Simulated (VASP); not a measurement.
## A VASP study of InTe2Pb (revPBE + dDsC): structure first, properties next

What structure does InTe2Pb take at this level, and what are its properties? The steps: rough relaxation of the start cell, relaxing cell and atoms (revPBE + dDsC), density, ELF and potential (revPBE + dDsC), bands along the symmetry lines (revPBE + dDsC), total and projected DOS (revPBE + dDsC) and vibrations at Γ (revPBE + dDsC). The cell is invented: it takes the structure of a Materials Project entry for InSnTe2 (space group 166 there), with some of its atoms replaced by other elements, volume scaled by an estimate. It may not be a known or stable phase. The atoms of the start are displaced at random from the sites of a R-3m cell.

Method: revPBE with dDsC; plane waves and PAW (Pb_d, Te, In_d); invented cell, in VASP 6.6.1.

### Step 1. The structure

Before any relaxation, the start is as follows. The structure is triclinic, space group P1 (No. 1). The conventional cell has a = 4.533 Å, b = 4.533 Å, c = 7.791 Å, α = 73.09°, β = 73.09°, γ = 60.00°. Nearest to Pb lie 6 Te at 3.18 to 3.24 Å. Te has 3 In at 3.18 to 3.19 Å and 3 Pb at 3.18 to 3.21 Å nearest. Te has 3 In at 3.17 to 3.18 Å and 3 Pb at 3.22 to 3.24 Å nearest. In has 6 Te at 3.17 to 3.19 Å nearest. It derives from InSnTe2. it takes the structure of a Materials Project entry for InSnTe2 (space group 166 there), with some of its atoms replaced by other elements, volume scaled by an estimate. Farther neighbours and most contacts between anions are not listed.

Coordinates:

```cif
data_structure
_symmetry_space_group_name_H-M 'P1'
_symmetry_Int_Tables_number 1
_cell_length_a 4.5327
_cell_length_b 4.5327
_cell_length_c 7.7908
_cell_angle_alpha 73.088
_cell_angle_beta 73.088
_cell_angle_gamma 60.000
_cell_volume 130.57
loop_
_atom_site_label
_atom_site_type_symbol
_atom_site_symmetry_multiplicity
_atom_site_Wyckoff_symbol
_atom_site_fract_x
_atom_site_fract_y
_atom_site_fract_z
_atom_site_occupancy
Pb1 Pb 1 a 0.49749 0.49999 0.49801 1
Te1 Te 1 a 0.25109 0.24949 0.24823 1
Te2 Te 1 a 0.74699 0.75004 0.75537 1
In1 In 1 a 0.99811 0.00075 0.00079 1
```

### Step 2. Rough relaxation of the start cell

The start is only an estimate, so a cheap relaxation brings it near a minimum before any careful run. revPBE by itself binds more weakly than PBE and expands cells; dispersion terms fitted to it are the larger for that. A dispersion term adds the long-range attraction that semilocal functionals lack. dDsC damps the pair term by the density itself.

INCAR reads:

```
SYSTEM = InTe2Pb
PREC = Normal
ENCUT = 400
EDIFF = 1E-05
NELM = 60
ISMEAR = 0
SIGMA = 0.05
LREAL = .FALSE.
ALGO = Fast
GGA = RE
IVDW = 4
NBANDS = 25
LORBIT = 11
LWAVE = .FALSE.
LCHARG = .FALSE.
KPAR = 2
IBRION = 2
NSW = 40
ISIF = 3
EDIFFG = -0.04
```

POSCAR reads:

```
InTe2Pb
1.0
    2.2663470000      1.3084760000      7.3381560000
   -2.2663470000      1.3084760000      7.3381560000
    0.0000000000     -2.6169520000      7.3381560000
Pb Te In
1 2 1
Direct
    0.5025110000      0.5000060000      0.4954950000
    0.7489060000      0.7505130000      0.7488120000
    0.2530090000      0.2499650000      0.2523960000
    0.0018860000     -0.0007530000     -0.0003450000
```

KPOINTS reads:

```
Automatic mesh
0
Gamma
4 4 4
0 0 0
```

Potentials, in the order of the species: Pb_d, Te and In_d (PBE family, release 64).

Run with:

```
$ mpirun -np 2 vasp_std
```

Numbers of over 12 decimals in the logs are rounded to 6 here.

The log of the run:

```text
[banner, memory and clock lines left out]
running    2 mpi-ranks, on    1 nodes
 distrk:  each k-point on    1 cores,    2 groups
 distr:  one band on    1 cores,    1 groups

 POSCAR found type information on POSCAR PbTeIn
 POSCAR found :  3 types and       4 ions
|                                                                             |
|               ----> ADVICE to this user running VASP <----                  |
|                                                                             |
|     You enforced a specific xc type in the INCAR file but a different       |
|     [... a line on the potential file left out ...]
|     I HOPE YOU KNOW WHAT YOU ARE DOING!                                     |
|                                                                             |

 LDA part: xc-table for (Slater+PW92), standard interpolation
 POSCAR, INCAR and KPOINTS ok, starting setup
 FFT: planning ... GRIDC
 FFT: planning ... GRID_SOFT
 FFT: planning ... GRID
 WAVECAR not read
 entering main loop
       N       E                     dE             d eps       ncg     rms          rms(c)
DAV:   1     0.320779536428E+03    0.32078E+03   -0.14850E+04  1816   0.129E+03
DAV:   2     0.181020739085E+02   -0.30268E+03   -0.29745E+03  1888   0.361E+02
DAV:   3    -0.114582542608E+02   -0.29560E+02   -0.29148E+02  2265   0.132E+02
DAV:   4    -0.125913009235E+02   -0.11330E+01   -0.11297E+01  2358   0.291E+01
DAV:   5    -0.126354551516E+02   -0.44154E-01   -0.44151E-01  2701   0.496E+00    0.567E+00
RMM:   6    -0.124755055601E+02    0.15995E+00   -0.29242E-01  1800   0.358E+00    0.342E+00
RMM:   7    -0.124861167765E+02   -0.10611E-01   -0.27528E-01  1802   0.211E+00    0.763E-01
RMM:   8    -0.124821070062E+02    0.40098E-02   -0.33371E-02  1872   0.228E+00    0.173E-01
RMM:   9    -0.124823930853E+02   -0.28608E-03   -0.65969E-03  2101   0.784E-01    0.113E-01
RMM:  10    -0.124825896658E+02   -0.19658E-03   -0.18470E-03  2203   0.363E-01    0.113E-01
RMM:  11    -0.124826251027E+02   -0.35437E-04   -0.34294E-04  2395   0.143E-01    0.123E-01
RMM:  12    -0.124826763518E+02   -0.51249E-04   -0.89231E-05  1819   0.961E-02    0.141E-01
RMM:  13    -0.124828377982E+02   -0.16145E-03   -0.37271E-04  1807   0.206E-01    0.425E-01
RMM:  14    -0.124826981773E+02    0.13962E-03   -0.13097E-03  2276   0.412E-01    0.176E-01
RMM:  15    -0.124827390015E+02   -0.40824E-04   -0.17254E-04  1844   0.131E-01    0.288E-01
RMM:  16    -0.124827063389E+02    0.32663E-04   -0.38523E-05  1520   0.810E-02    0.206E-01
RMM:  17    -0.124827098222E+02   -0.34834E-05   -0.10877E-05  1093   0.310E-02
 augmentation electrons   38.990612
 total        electrons   38.990612
 augmentation electrons   231.068106204690
 total        electrons   231.068106204690
 augmentation electrons   10.200286
 soft         electrons   28.790323
 total        electrons   38.990609
 translations:           2           2           2
   1 F= -.14484297E+02 E0= -.14483388E+02  d E =-.144843E+02
 curvature:   0.00 expect dE= 0.000E+00 dE for cont linesearch  0.000E+00
 trial: gam= 0.00000 g(F)=  0.613E-02 g(S)=  0.881E-01 ort = 0.000E+00 (trialstep = 0.100E+01)
 search vector abs. value=  0.942E-01
 bond charge predicted
       N       E                     dE             d eps       ncg     rms          rms(c)
DAV:   1    -0.133720402602E+02   -0.88933E+00   -0.29643E+01  2281   0.712E+01    0.603E+00
RMM:   2    -0.124959635036E+02    0.87608E+00   -0.19970E+00  1919   0.174E+01    0.224E+00
RMM:   3    -0.123548492959E+02    0.14111E+00   -0.68818E-01  1845   0.800E+00    0.379E-01
RMM:   4    -0.123661540523E+02   -0.11305E-01   -0.15105E-01  2256   0.305E+00    0.481E-01
RMM:   5    -0.123678171095E+02   -0.16631E-02   -0.18291E-02  2437   0.112E+00    0.653E-01
RMM:   6    -0.123694504559E+02   -0.16333E-02   -0.70052E-03  2268   0.801E-01    0.874E-01
RMM:   7    -0.123738763352E+02   -0.44259E-02   -0.80087E-03  2220   0.883E-01    0.144E+00
RMM:   8    -0.124120365489E+02   -0.38160E-01   -0.74357E-02  2602   0.307E+00    0.404E+00
RMM:   9    -0.123721042092E+02    0.39932E-01   -0.84990E-02  2479   0.347E+00    0.123E+00
RMM:  10    -0.123681761670E+02    0.39280E-02   -0.18113E-02  1969   0.153E+00    0.522E-02
RMM:  11    -0.123683107977E+02   -0.13463E-03   -0.94943E-04  2031   0.352E-01    0.114E-01
RMM:  12    -0.123683174204E+02   -0.66227E-05   -0.43998E-04  2207   0.167E-01    0.534E-02
RMM:  13    -0.123683822002E+02   -0.64780E-04   -0.57339E-04  2108   0.248E-01    0.170E-01
RMM:  14    -0.123683199759E+02    0.62224E-04   -0.32789E-04  1811   0.232E-01    0.189E-02
RMM:  15    -0.123683262975E+02   -0.63216E-05   -0.34811E-05  1359   0.551E-02
 augmentation electrons   38.985238
 total        electrons   38.985238
 augmentation electrons   231.654421653466
 total        electrons   231.654421653466
 augmentation electrons   10.188346
 soft         electrons   28.796889
 total        electrons   38.985235
 translations:           2           2           2
   2 F= -.14439923E+02 E0= -.14439071E+02  d E =0.443737E-01
[...]
3 F= -.14458266E+02 E0= -.14457428E+02  d E =0.260311E-01
[...]
4 F= -.14461583E+02 E0= -.14460746E+02  d E =0.227143E-01
[...]
5 F= -.14459703E+02 E0= -.14458867E+02  d E =0.245933E-01
[...]
6 F= -.14473762E+02 E0= -.14472933E+02  d E =-.140589E-01
 trial-energy change:   -0.014059  1 .order   -0.013127   -0.015233   -0.011022
 step:   3.4521(harm=  3.4521)  dis= 0.04251  next Energy=   -14.487258 (dE=-0.276E-01)
 bond charge predicted
       N       E                     dE             d eps       ncg     rms          rms(c)
DAV:   1    -0.125125018503E+02   -0.93140E-01   -0.76016E+00  1984   0.181E+01    0.178E+00
RMM:   2    -0.124686306024E+02    0.43871E-01   -0.22244E-01  1903   0.410E+00    0.107E+00
RMM:   3    -0.124358925815E+02    0.32738E-01   -0.67068E-02  2077   0.204E+00    0.157E-01
RMM:   4    -0.124366382896E+02   -0.74571E-03   -0.10931E-02  2303   0.937E-01    0.135E-01
RMM:   5    -0.124368351683E+02   -0.19688E-03   -0.25050E-03  2449   0.361E-01    0.107E-01
RMM:   6    -0.124368415908E+02   -0.64224E-05   -0.22767E-04  2082   0.121E-01    0.171E-02
RMM:   7    -0.124368442031E+02   -0.26123E-05   -0.45003E-05  1371   0.575E-02
 augmentation electrons   39.000676
 total        electrons   39.000676
 augmentation electrons   282.226423917906
 total        electrons   282.226423917906
 augmentation electrons   10.210171
 soft         electrons   28.790507
 total        electrons   39.000678
 translations:           2           2           2
   7 F= -.14486935E+02 E0= -.14486107E+02  d E =-.272320E-01
 curvature:  -1.91 expect dE=-0.743E-03 dE for cont linesearch -0.108E-03
 trial: gam= 0.00000 g(F)=  0.532E-04 g(S)=  0.336E-03 ort =-0.999E-03 (trialstep = 0.145E+01)
 search vector abs. value=  0.389E-03
 reached required accuracy - stopping structural energy minimisation
```

It took 6.4 min on 2 MPI ranks of AMD EPYC 7R43, shared host; peak memory 0.58 GiB; 13 min of CPU time.

Lines that name or quote the potential files are left out of all logs, and their timing lines are given in words.

OUTCAR, selected parts (step 2):

```text
ion  position               nearest neighbor table
   1  0.503  0.500  0.495-   2 3.18   2 3.19   2 3.21   3 3.22   3 3.22   3 3.24
   2  0.749  0.751  0.749-   4 3.18   1 3.18   4 3.19   4 3.19   1 3.19   1 3.21
   3  0.253  0.250  0.252-   4 3.17   4 3.18   4 3.18   1 3.22   1 3.22   1 3.24
   4  0.002  0.999  1.000-   3 3.17   3 3.18   2 3.18   3 3.18   2 3.19   2 3.19

  LATTYP: Found a trigonal (rhomboedric) cell.
 ALAT       =     7.7908261210
 COS(alpha) =     0.8307550250

 Subroutine GETGRP returns: Found  1 space group operations
 (whereof  1 operations were pure point group operations)

The static configuration has the point symmetry C_1 .

 Found     36 irreducible k-points:

   k-points           NKPTS =     36   k-points in BZ     NKDIM =     36   number of bands    NBANDS=     25

   dimension x,y,z NGX =    40 NGY =   40 NGZ =   40
   dimension x,y,z NGXF=    80 NGYF=   80 NGZF=   80

   ENCUT  =  400.0 eV  29.40 Ry    5.42 a.u.  12.70 12.70 12.70*2*pi/ulx,y,z

   NELECT =      39.0000    total number of electrons

 k-points in reciprocal lattice and weights: Automatic mesh
   0.00000000  0.00000000  0.00000000       0.016
   0.25000000  0.00000000  0.00000000       0.031
   0.00000000  0.25000000  0.00000000       0.031
   0.00000000  0.00000000  0.25000000       0.031
   0.50000000  0.00000000  0.00000000       0.016
   0.00000000  0.50000000  0.00000000       0.016
   0.00000000  0.00000000  0.50000000       0.016
   0.25000000  0.25000000  0.00000000       0.031
  -0.25000000  0.00000000 -0.25000000       0.031
[...]
0.50000000  0.25000000 -0.25000000       0.031
   0.50000000  0.50000000  0.50000000       0.016

 average (electrostatic) potential at core
       1 -91.1488       2 -87.9707       3 -87.9774       4 -94.9396

 E-fermi :   6.4747

 k-point     1 :       0.0000    0.0000    0.0000
  band No.  band energies     occupation
    ...
     15       4.5895      2.00000
     16       5.0594      2.00000
     17       5.0646      2.00000
     18       5.4118      2.00000
     19       5.4164      2.00000
     20       7.6754      0.00000
     21       7.8460      0.00000
     22       8.1946      0.00000
     23       8.2003      0.00000
     24      11.1728      0.00000
    ...

 k-point     2 :       0.2500    0.0000    0.0000
  band No.  band energies     occupation
    ...
     15       2.7911      2.00000
     16       4.4537      2.00000
     17       4.6050      2.00000
     18       4.6427      2.00000
     19       5.3145      2.00000
     20       6.6448      0.00000
     21       8.2346      0.00000
     22       9.2757      0.00000
     23       9.6398      0.00000
     24      10.4527      0.00000
    ...

 k-point     3 :       0.0000    0.2500    0.0000
  band No.  band energies     occupation
    ...
     15       2.7927      2.00000
     16       4.4529      2.00000
     17       4.6056      2.00000
     18       4.6484      2.00000
     19       5.3215      2.00000
     20       6.6348      0.00001
     21       8.2306      0.00000
     22       9.2775      0.00000
     23       9.6421      0.00000
     24      10.4630      0.00000
    ...

  Number of pair interactions contributing to vdW energy:   41742

  Edisp (eV):   -2.05009

  Total      -0.03527    -0.02898    -0.14662     0.02784    -0.00348     0.03651
  in kB      -0.45017    -0.36986    -1.87142     0.35538    -0.04443     0.46594
  external pressure =       -0.90 kB  Pullay stress =        0.00 kB

  energy-cutoff  :      400.00
  volume of cell :      125.53
      direct lattice vectors                 reciprocal lattice vectors
     2.192378125  1.267486905  7.510624402     0.227719298  0.131544424  0.044473314
    -2.200623807  1.269563225  7.512832176    -0.227550458  0.131329241  0.044259776
    -0.002324745 -2.535487474  7.511439943    -0.000101939 -0.262883724  0.044393801

 POSITION                                       TOTAL-FORCE (eV/Angst)
 -----------------------------------------------------------------------------------
     -0.00132      0.00835     11.27031        -0.001020     -0.007615     -0.012126
     -0.00593      0.00483     16.82484         0.002868      0.001256     -0.010905
      0.00101      0.00269      5.72575         0.000847      0.006042     -0.003603
     -2.19812     -1.26256     15.02375        -0.002695      0.000317      0.026634
 -----------------------------------------------------------------------------------
    total drift:                                0.002388      0.002950     -0.001338

  FREE ENERGIE OF THE ION-ELECTRON SYSTEM (eV)
  ---------------------------------------------------
  free  energy   TOTEN  =       -14.4869354982 eV

  energy  without entropy=      -14.4852792091  energy(sigma->0) =      -14.48610735

 reached required accuracy - stopping structural energy minimisation

 total charge
# of ion       s       p       d       tot
------------------------------------------
    1        1.445   0.629   9.832  11.907
    2        1.379   1.986   0.027   3.391
    3        1.379   1.987   0.027   3.392
    4        0.955   0.440   9.873  11.268
--------------------------------------------------
tot          5.158   5.042  19.758  29.959

[... 3 further parts left out ...]
```

This run has no spin polarisation. Its electron count is odd, so without a moment it is a metal by construction. The k-mesh is coarse for a metal. This relaxation is a rough one on cheap settings, only to bring the start near its minimum. The PAW data sets were made with PBE, which is usual practice but a small mismatch for other functionals.

Step by step:

```csv
step,energy less that of the first step (eV),largest force (eV/Å),pressure (GPa),volume (Å³)
1,0.0000,0.2637,-1.81,130.57
2,0.0444,0.2907,0.96,123.72
3,0.0260,0.2860,0.49,125.14
4,0.0227,0.2867,0.17,125.45
5,0.0246,0.2830,0.24,125.27
6,0.0105,0.2078,0.15,125.36
7,-0.0026,0.0268,-0.09,125.53
```

```csv
cell as run,before,after,change
a (Å),7.791,7.926,+1.7 %
b (Å),7.791,7.931,+1.8 %
c (Å),7.791,7.928,+1.8 %
α (°),33.82,32.17,-4.9 %
β (°),33.82,32.16,-4.9 %
γ (°),33.82,32.17,-4.9 %
volume (Å³/atom),32.64,31.38,-3.9 %
```

The atoms that moved most (Å, as changes of fractional coordinates times the final cell):

```csv
atom,dx,dy,dz,length
Te2,0.006,0.001,-0.063,0.063
Te3,-0.003,0.005,0.052,0.052
Pb1,-0.002,-0.007,0.018,0.019
In4,-0.001,0.001,-0.006,0.007
```

The relaxed structure:

```xyz
4
Lattice="2.1924 1.2675 7.5106 -2.2006 1.2696 7.5128 -0.0023 -2.5355 7.5114" Properties=species:S:1:pos:R:3 pbc="T T T"
Pb   -0.0013    0.0084   11.2703
Te   -0.0059    0.0048   16.8248
Te    0.0010    0.0027    5.7257
In    0.0048    0.0034   -0.0005
```

Numbers from this step:

| Quantity | Value |
| --- | --- |
| electrons | 39 |
| bands | 25 |
| irreducible k-points | 36 |
| symmetry operations | 1 |
| free energy (TOTEN) | -14.49 eV |
| energy at zero smearing | -14.49 eV |
| Fermi energy | 6.475 eV |
| pressure | -0.08972 GPa |
| metallic | yes |
| SCF cycles over all ionic steps | 64 |

It ends with a largest force of 0.027 eV/Å and a pressure of -0.09 GPa.

(Part 1 of 5 ends here.)

[Lines on the potential files, build, host, timing and source positions are cut from VASP's logs without a mark.]

[Logs are printed without paths, hosts, clocks, repeated set-up lines and the standing remarks that a program may print on its own settings, such as how far it seeks lower states.]

[Hosts, paths, dates, database ids (printed as entryN), source tags and the programs' standing remarks are cut or masked in the printed files.]

[A measured line is paired with the nearest computed mode of its activity, which favours agreement.]

[In band tables of VASP the shares of atoms and orbitals are scaled to a sum of 1 inside the atoms' spheres.]
